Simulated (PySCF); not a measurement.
Gas-phase reaction: GeH3Cl + GeCl2 + HCl → 2 GeH2Cl2

Computed with PySCF and rigid-rotor harmonic-oscillator thermochemistry at 1 bar. † marks an energy on the PBE0/def2-TZVP geometry and frequencies; other levels use their own. 6-31G* has spherical d functions here. All species are closed-shell singlets. Ge: all electrons, no relativistic terms.

M06-2X/def2-TZVP† gives ΔH°(298 K) = -129 kJ.

Task: What do PBE0/def2-QZVP†, PBE0/def2-SVP†, HF/6-31G* give?

Result: PBE0/def2-QZVP†: -108 kJ; PBE0/def2-SVP†: -117 kJ; HF/6-31G*: -124 kJ. For scale, ΔH°(298 K) is -129 kJ at this level, -109 kJ at ωB97M-V/def2-TZVP†, and runs from -135 to -43 kJ over the 20 levels computed.
